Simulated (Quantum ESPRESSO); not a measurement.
# S in CaSe: quadrupolar couplings

Host, cell and atoms relaxed with PBE and no dispersion term (field gradients by the PAW reconstruction of the field gradient on a scalar-relativistic PBE ground state (a modified build of Quantum ESPRESSO, JTH datasets), 20 Ha, k-mesh 4×4×4 through Γ):

| site | site symmetry | Vzz (10²¹ V/m²) | η_Q | ∣C_Q∣ (MHz) |
|---|---|---|---|---|
| Ca (atoms 1, 3, 5, 7) | m-3m | 0 | – | 0 (⁴³Ca) |
| Se (atoms 2, 4, 6, 8) | m-3m | 0 | – | – |

Its cell: a = b = c = 5.9556 Å, α = β = γ = 90.00°.

Changed cell (atom 2 is the new one; 20 Ha, k-mesh 4×4×4 through Γ):

```
CELL_PARAMETERS angstrom
      5.89643     0.00000     0.00000
      0.00000     5.89643     0.00000
      0.00000     0.00000     5.89643
ATOMIC_POSITIONS crystal
  Ca 0.00000 0.00000 0.00000
  S  0.50000 0.00000 0.00000
  Ca 0.00000 0.50000 0.50000
  Se 0.50000 0.50000 0.50000
  Ca 0.50000 0.00000 0.50000
  Se 0.00000 0.00000 0.50000
  Ca 0.50000 0.50000 0.00000
  Se 0.00000 0.50000 0.00000
```
The cell was made here from a computed Materials Project entry: one of 4 Se replaced by S, cell and atoms relaxed (PBE without dispersion, pw.x of Quantum ESPRESSO, symmetry kept). The parent is CaSe in Fm-3m; whether this form has been observed was not checked. The swapped cell is a model, not a known phase. Stability against distortions was not tested.

Quadrupole moments taken as inputs (sizes, barn, from the tables of PySCF and pymatgen): ⁴³Ca 0.0408, ³³S 0.0678.

Convention: |Vzz| is the largest principal value, η_Q = (Vxx − Vyy)/Vzz, |C_Q| = |eQVzz/h|. Cores are frozen. Ca had no test against all-electron runs. The structure is static (0 K, no zero-point motion).

What do the sites of the changed cell show?


```json
[
 {"site": "Ca1 (atoms 1, 5, 7)", "distance to atom 2 (Å)": "2.95", "Vzz (10²¹ V/m²)": "0.34", "η_Q": "0.00", "∣C_Q∣ (MHz)": "0.34"},
 {"site": "S (atom 2)", "distance to atom 2 (Å)": "–", "Vzz (10²¹ V/m²)": "0", "η_Q": "–", "∣C_Q∣ (MHz)": "0"},
 {"site": "Ca2 (atom 3)", "distance to atom 2 (Å)": "5.11", "Vzz (10²¹ V/m²)": "0", "η_Q": "–", "∣C_Q∣ (MHz)": "0"},
 {"site": "Se (atoms 4, 6, 8)", "distance to atom 2 (Å)": "4.17", "Vzz (10²¹ V/m²)": "under 0.2", "η_Q": "–", "∣C_Q∣ (MHz)": "–"}
]
```
The swap repeats in every cell, so this is an ordered compound and not a dilute impurity.
